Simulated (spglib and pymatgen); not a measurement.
Ce4(FeB2)3 structure problem

Input:

```cif
data_B6Ce4Fe3
_chemical_formula_sum 'Ce4 Fe3 B6'
_space_group_name_H-M_alt 'P 1'
_space_group_IT_number 1
_cell_length_a 7.82105
_cell_length_b 7.82105
_cell_length_c 7.82105
_cell_angle_alpha 39.329
_cell_angle_beta 39.329
_cell_angle_gamma 39.329
loop_
_space_group_symop_operation_xyz
  'x, y, z'
loop_
_atom_site_label
_atom_site_type_symbol
_atom_site_fract_x
_atom_site_fract_y
_atom_site_fract_z
_atom_site_occupancy
Ce1 Ce 0.73710 0.73710 0.73710 1
Ce2 Ce 0.26290 0.26290 0.26290 1
Ce3 Ce 0.59637 0.59637 0.59637 1
Ce4 Ce 0.40363 0.40363 0.40363 1
Fe1 Fe 0.00000 0.00000 0.00000 1
Fe2 Fe 0.88596 0.88596 0.88596 1
Fe3 Fe 0.11404 0.11404 0.11404 1
B1 B 0.83096 0.16904 0.50000 1
B2 B 0.16904 0.83096 0.50000 1
B3 B 0.50000 0.83096 0.16904 1
B4 B 0.50000 0.16904 0.83096 1
B5 B 0.16904 0.50000 0.83096 1
B6 B 0.83096 0.50000 0.16904 1
```

Problem. Find the space group, the conventional cell and the occupied Wyckoff positions.

Solution. Trigonal, point group -3m, Pearson symbol hR13; the primitive cell holds 13 atoms. Sites, in one of the equivalent choices of origin:

Space group R-3m, hexagonal axes (No. 166); a = 5.264 Å, b = 5.264 Å, c = 21.619 Å, α = 90.00°, β = 90.00°, γ = 120.00°

```json
[
 {"atom": "Ce", "site": "6c", "symmetry": "3m", "x": "0.0000", "y": "0.0000", "z": "0.2629"},
 {"atom": "Ce", "site": "6c", "symmetry": "3m", "x": "0.0000", "y": "0.0000", "z": "0.4036"},
 {"atom": "Fe", "site": "3a", "symmetry": "-3m", "x": "0.0000", "y": "0.0000", "z": "0.0000"},
 {"atom": "Fe", "site": "6c", "symmetry": "3m", "x": "0.0000", "y": "0.0000", "z": "0.1140"},
 {"atom": "B", "site": "18g", "symmetry": ".2", "x": "0.3310", "y": "0.3310", "z": "0.5000"}
]
```

The structure is the DFT-relaxed one (GGA, GGA+U or r2SCAN) of Materials Project entry mp-1104452. (spglib and pymatgen; tolerance 0.01 Å.)
